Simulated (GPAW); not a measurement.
# 1 ML Co on Pd(111), hcp site, 2 substrate layers: cost and accuracy of all numerical settings together, part 2 of 2

Aim: see how far moments and order energies of 1 ML Co on Pd(111), hcp site, 2 substrate layers move with all numerical settings together, and what each rung costs.

GPAW 26.7.0; revPBE; plane waves with GPAW's PAW setups, scalar-relativistic.

So far, largest spin moment in the augmentation sphere (μB): step 2 (rung 1 (280 eV, mesh 6×6×1), start ferro +) 2.02; step 3 (rung 1 (280 eV, mesh 6×3×1), start antiferro q=(0,1/2,0) +-) 1.84; step 4 (rung 2 (380 eV, mesh 8×8×1), start ferro +) 2.06; step 5 (rung 2 (380 eV, mesh 8×4×1), start antiferro q=(0,1/2,0) +-) 1.87; step 6 (rung 3 (500 eV, mesh 10×10×1), start ferro +) 2.08.

## (7) Rung 3 (500 eV, mesh 10×5×1), start antiferro q=(0,1/2,0) +-

order2.py

```python
import json
import numpy as np
from ase import Atoms
from ase.parallel import paropen, parprint
from gpaw import GPAW

atoms = Atoms(['Pd', 'Pd', 'Pd', 'Pd', 'Co', 'Co'],
    cell=[[2.752767, 0.0, 0.0],
         [-2.752766, 4.767932, 0.0],
         [0.0, 0.0, 18.338553]],
    scaled_positions=[[0.0, 0.0, 0.38171],
         [0.0, 0.5, 0.38171],
         [0.666667, 0.1666665, 0.504272],
         [0.666667, 0.6666665, 0.504272],
         [0.0, 0.0, 0.61829],
         [0.0, 0.5, 0.61829]],
    pbc=True,
    magmoms=[0.0, 0.0, 0.0, 0.0, 2.0, -2.0])
atoms.calc = GPAW(mode={'name': 'pw', 'ecut': 500},
    xc='revPBE',
    kpts={'size': (10, 5, 1), 'gamma': True},
    occupations={'name': 'fermi-dirac', 'width': 0.1},
    convergence={'density': 1e-05, 'energy': 1e-05},
    maxiter=200,
    mixer={'name': 'pulay', 'beta': 0.02, 'nmaxold': 5, 'weight': 1},
    symmetry={'tolerance': 1e-4},
    txt='order2.txt')
e = atoms.get_potential_energy(force_consistent=True)
res = {'free_energy': e, 'energy_sigma0': atoms.get_potential_energy(), 'fermi_energy': atoms.calc.get_fermi_level()}
res['moments'] = atoms.get_magnetic_moments().tolist()
res['total'] = atoms.get_magnetic_moment()
parprint('site moments (muB):', np.round(res['moments'], 3))
parprint(f"total moment: {res['total']:.3f} muB")
parprint(f'free energy: {e:.6f} eV')
atoms.calc.write('order2.gpw')
with paropen('results.json', 'w') as f:
    json.dump(res, f)
```

The run is started by

```console
OMP_NUM_THREADS=1 mpirun -n 4 gpaw python order2.py > order2.log
```

Numbers of over 12 decimals in the logs are rounded to 6 here.

What it wrote:

```text
site moments (muB): [ 0.014 -0.014  0.069 -0.069  1.91  -1.91 ]
total moment: -0.000 muB
free energy: -25.787228 eV

--- order2.txt ---
Input parameters:
  mode=PW(ecut=500),
  convergence={'density': 1e-05, 'energy': 1e-05},
  kpts=MonkhorstPack(size=(10, 5, 1), gamma=True),
  maxiter=200,
  mixer=Pulay(name='pulay', nmaxold=5, beta=0.02, weight=1, sigma=0.015, g_ss=None),
[...]
|         36 |        -0.273 |     0.994 |        -0.273 |     0.994 |
[...]
|         46 |         1.897 |     0.000 |         1.897 |     0.000 |
|         47 |         2.558 |     0.000 |         2.558 |     0.000 |
|         48 |         3.981 |     0.000 |         3.981 |     0.000 |
|        ... |               |           |               |           |
|         53 |         7.639 |     0.000 |         7.639 |     0.000 |

No gap
No difference between direct/indirect transitions

[key lines of the parts left out:]
Free energy:     -25.787228
Converged in 149 steps
dipole moment: (-9.931161, -29.999300, 0.075079)  # |e|*Ang
Fermi level: 0.239
```

Elapsed: 14 min, on 4 MPI ranks of Intel Xeon Platinum 8259CL at 2.50GHz (Skylake/Cascade Lake), shared host; peak memory 1.4 GiB; 56 min of CPU time.

This step gave:

- magnetization: 0 μB
- final state: antiferromagnetic
- largest moment: 1.910 μB

This start lies +213.9 meV a seeded atom from the first, a change of +10.0 meV since rung 2; its largest moment is 1.91 μB.

## (8) Rung 4 (700 eV, mesh 14×14×1), start ferro +

order1.py

```python
import json
import numpy as np
from ase import Atoms
from ase.parallel import paropen, parprint
from gpaw import GPAW

atoms = Atoms(['Pd', 'Pd', 'Co'],
    cell=[[2.752767, 0.0, 0.0],
         [-1.376383, 2.383966, 0.0],
         [0.0, 0.0, 18.338553]],
    scaled_positions=[[0.0, 0.0, 0.38171],
         [0.666667, 0.333333, 0.504272],
         [0.0, 0.0, 0.61829]],
    pbc=True,
    magmoms=[0.0, 0.0, 2.0])
atoms.calc = GPAW(mode={'name': 'pw', 'ecut': 700},
    xc='revPBE',
    kpts={'size': (14, 14, 1), 'gamma': True},
    occupations={'name': 'fermi-dirac', 'width': 0.05},
    convergence={'density': 1e-05, 'energy': 1e-05},
    maxiter=200,
    mixer={'name': 'pulay', 'beta': 0.02, 'nmaxold': 5, 'weight': 1},
    symmetry={'tolerance': 1e-4},
    txt='order1.txt')
e = atoms.get_potential_energy(force_consistent=True)
res = {'free_energy': e, 'energy_sigma0': atoms.get_potential_energy(), 'fermi_energy': atoms.calc.get_fermi_level()}
res['moments'] = atoms.get_magnetic_moments().tolist()
res['total'] = atoms.get_magnetic_moment()
parprint('site moments (muB):', np.round(res['moments'], 3))
parprint(f"total moment: {res['total']:.3f} muB")
parprint(f'free energy: {e:.6f} eV')
atoms.calc.write('order1.gpw')
with paropen('results.json', 'w') as f:
    json.dump(res, f)
```

The run is started by

```console
OMP_NUM_THREADS=1 mpirun -n 4 gpaw python order1.py > order1.log
```

What it wrote:

```text
site moments (muB): [0.154 0.361 2.071]
total moment: 2.492 muB
free energy: -13.153678 eV

--- order1.txt ---
Input parameters:
  mode=PW(ecut=700),
  convergence={'density': 1e-05, 'energy': 1e-05},
  kpts=MonkhorstPack(size=(14, 14, 1), gamma=True),
  maxiter=200,
  mixer=Pulay(name='pulay', nmaxold=5, beta=0.02, weight=1, sigma=0.015, g_ss=None),
  occupations=Occupations(name='fermi-dirac', width=0.05),
[...]
|         17 |        -1.815 |     1.000 |        -0.310 |     1.000 |
|         18 |        -1.815 |     1.000 |        -0.310 |     1.000 |
[...]
|         26 |         5.360 |     0.000 |         5.344 |     0.000 |
|         27 |         6.362 |     0.000 |         6.401 |     0.000 |
|         28 |         8.461 |     0.000 |         8.466 |     0.000 |
|         29 |         9.374 |     0.000 |         9.445 |     0.000 |

No gap
No difference between direct/indirect transitions

[key lines of the parts left out:]
Free energy:     -13.153678
Converged in 75 steps
dipole moment: (-4.966134, -14.999592, 0.025690)  # |e|*Ang
Fermi level: 0.193
```

Run time: 3.5 min. Hardware: 4 MPI ranks; peak memory 1.1 GiB; 14 min of CPU time.

Read from the output:

```yaml
magnetization: 2.492 μB
final_state: ferromagnetic
largest_moment: 2.071 μB
```

The largest moment moves by -0.01 μB from rung 3, at 3.0 times its CPU time.

## (9) Rung 4 (700 eV, mesh 14×7×1), start antiferro q=(0,1/2,0) +-

order2.py is the script of step 7 with these lines changed:

```diff
@@ -18,6 +18,6 @@
     magmoms=[0.0, 0.0, 0.0, 0.0, 2.0, -2.0])
-atoms.calc = GPAW(mode={'name': 'pw', 'ecut': 500},
+atoms.calc = GPAW(mode={'name': 'pw', 'ecut': 700},
     xc='revPBE',
-    kpts={'size': (10, 5, 1), 'gamma': True},
-    occupations={'name': 'fermi-dirac', 'width': 0.1},
+    kpts={'size': (14, 7, 1), 'gamma': True},
+    occupations={'name': 'fermi-dirac', 'width': 0.05},
     convergence={'density': 1e-05, 'energy': 1e-05},
```

The run is started by

```console
OMP_NUM_THREADS=1 mpirun -n 4 gpaw python order2.py > order2.log
```

What it wrote:

```text
Input parameters:
  mode=PW(ecut=700),
  convergence={'density': 1e-05, 'energy': 1e-05},
  kpts=MonkhorstPack(size=(14, 7, 1), gamma=True),
  maxiter=200,
  mixer=Pulay(name='pulay', nmaxold=5, beta=0.02, weight=1, sigma=0.015, g_ss=None),
  occupations=Occupations(name='fermi-dirac', width=0.05),
  symmetry=Symmetry(tolerance=0.0001),
  xc=XC(name='revPBE')

Diagonalizing LCAO Hamiltonian
Converting LCAO to pw mode

        Co
           Co
            Pd
               Pd

        Pd
           Pd

Atoms  # Å, Bohr magnetons
[...]
[... 46 iterations left out ...]
|iter:  57|    1283s |  -25.766703c| -6.02 | -2.67 |  +0.0000|
|iter:  58|    1307s |  -25.766447c| -6.00 | -2.68 |  +0.0000|
|iter:  59|    1329s |  -25.766817c| -4.80 | -2.69 |  +0.0000|
[...]
|iter:  61|    1375s |  -25.769725 | -5.27 | -2.76 |  +0.0000|
|iter:  62|    1398s |  -25.769757c| -4.08 | -2.75 |  +0.0000|
|iter:  63|    1421s |  -25.769298c| -4.62 | -2.74 |  +0.0000|
|iter:  64|    1444s |  -25.767769 | -4.93 | -2.79 |  +0.0000|
|iter:  65|    1467s |  -25.769408 | -4.88 | -2.80 |  +0.0000|
|iter:  66|    1490s |  -25.768805 | -5.16 | -2.76 |  +0.0000|
```

The job ended after 26 min (4 MPI ranks; peak memory 2.3 GiB).

The run was cut off at its time limit.

It was cut off while still iterating. More time helps where the residual falls; where it has stalled, the mixing must change.

## (10) The rungs together

Ladder, by row:

| rung | cutoff (eV) | mesh | smearing (eV) | state from the first start | state from the second start | second less first (meV a seeded atom) | moment, first (μB) | moment, second (μB) | CPU time (s) |
| --- | --- | --- | --- | --- | --- | --- | --- | --- | --- |
| 1 | 280 | 6x6x1 | 0.2 | ferromagnetic | antiferromagnetic | 162.8 | 2.02 | 1.84 | 751 |
| 2 | 380 | 8x8x1 | 0.15 | ferromagnetic | antiferromagnetic | 203.9 | 2.055 | 1.871 | 1797 |
| 3 | 500 | 10x10x1 | 0.1 | ferromagnetic | antiferromagnetic | 213.9 | 2.084 | 1.91 | 3634 |

## (11) Summary of results

| Quantity | Value |
| --- | --- |
| range of the moment in the table, first start | 2.02 to 2.08 μB |
| range of CPU time | 13 min to 61 min |
| range of the energy difference | 163 to 214 meV a seeded atom |
| first rung from which all stay within 11 meV of the last | 2 |

What this shows: From rung 2 on the result stays within 10.0 meV of the last rung, inside the margin of 11 meV set for it, at 49 % of the last rung's cost. The first start ends lower on every rung of the table; whether functional and cell give the true order is another question. Rung 4 gave no pair of finished runs and is missing from the table.

[Logs and program files are shortened in this print: banners, set-up blocks, solver, clock and traceback lines can be left out without a mark of their own.]

[Logs are printed without paths, hosts, clocks, repeated set-up lines and the standing remarks that a program may print on its own settings, such as how far it seeks lower states.]

[Hosts, paths, dates, database ids (printed as entryN), source tags and the programs' standing remarks are cut or masked in the printed files.]

[Where a cell is said to come from a database of computed structures, the database is the Materials Project.]
